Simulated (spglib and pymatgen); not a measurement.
The cell below is in an arbitrary setting: basis, origin, orientation and order of atoms are not standard.

```cif
data_Ge8Pr12Rh8
_chemical_formula_sum 'Ge8 Pr12 Rh8'
_space_group_name_H-M_alt 'P 1'
_space_group_IT_number 1
_cell_length_a 8.11721
_cell_length_b 15.78815
_cell_length_c 16.79451
_cell_angle_alpha 19.935
_cell_angle_beta 118.903
_cell_angle_gamma 120.940
loop_
_space_group_symop_operation_xyz
  'x, y, z'
loop_
_atom_site_label
_atom_site_type_symbol
_atom_site_fract_x
_atom_site_fract_y
_atom_site_fract_z
_atom_site_occupancy
Ge1 Ge 0.26378 0.58342 0.71959 1
Ge2 Ge 0.66014 0.53887 0.51414 1
Ge3 Ge 0.16014 0.83275 0.22026 1
Ge4 Ge 0.55650 0.78820 0.01481 1
Ge5 Ge 0.16014 0.03887 0.51414 1
Ge6 Ge 0.76378 0.28820 0.01481 1
Ge7 Ge 0.05650 0.08342 0.71959 1
Ge8 Ge 0.66014 0.33275 0.22026 1
Pr1 Pr 0.70166 0.73070 0.72312 1
Pr2 Pr 0.41003 0.29566 0.50735 1
Pr3 Pr 0.20166 0.44254 0.01128 1
Pr4 Pr 0.42024 0.94254 0.01128 1
Pr5 Pr 0.61862 0.92908 0.72312 1
Pr6 Pr 0.11862 0.64092 0.01128 1
Pr7 Pr 0.40004 0.42908 0.72312 1
Pr8 Pr 0.91025 0.79566 0.50735 1
Pr9 Pr 0.41025 0.07596 0.22705 1
Pr10 Pr 0.90004 0.14092 0.01128 1
Pr11 Pr 0.91003 0.57596 0.22705 1
Pr12 Pr 0.92024 0.23070 0.72312 1
Rh1 Rh 0.85709 0.21468 0.24747 1
Rh2 Rh 0.28147 0.47522 0.48693 1
Rh3 Rh 0.35709 0.97522 0.48693 1
Rh4 Rh 0.78147 0.71468 0.24747 1
Rh5 Rh 0.53881 0.89640 0.24747 1
Rh6 Rh 0.96319 0.15694 0.48693 1
Rh7 Rh 0.03881 0.65694 0.48693 1
Rh8 Rh 0.46319 0.39640 0.24747 1
```

### Question
Determine the space group and list the independent atoms.

### Answer
Orthorhombic, point group mmm, Pearson symbol oP28; the primitive cell holds 28 atoms. Sites, in one of the equivalent choices of origin:

Space group Pbcm (No. 57); a = 5.726 Å, b = 8.117 Å, c = 13.542 Å, α = 90.00°, β = 90.00°, γ = 90.00°

```tsv
atom	site	symmetry	x	y	z
Pr	4d	..m	0.6402	0.2501	0.2500
Pr	8e	1	0.1441	0.3907	0.0992
Ge	4d	..m	0.1476	0.1036	0.2500
Ge	4c	2..	0.6469	0.2500	0.0000
Rh	8e	1	0.3803	0.0378	0.0909
```

Coordinates from mp-1209485 of the Materials Project (computed, not measured). Worked out with spglib and pymatgen to 0.01 Å.
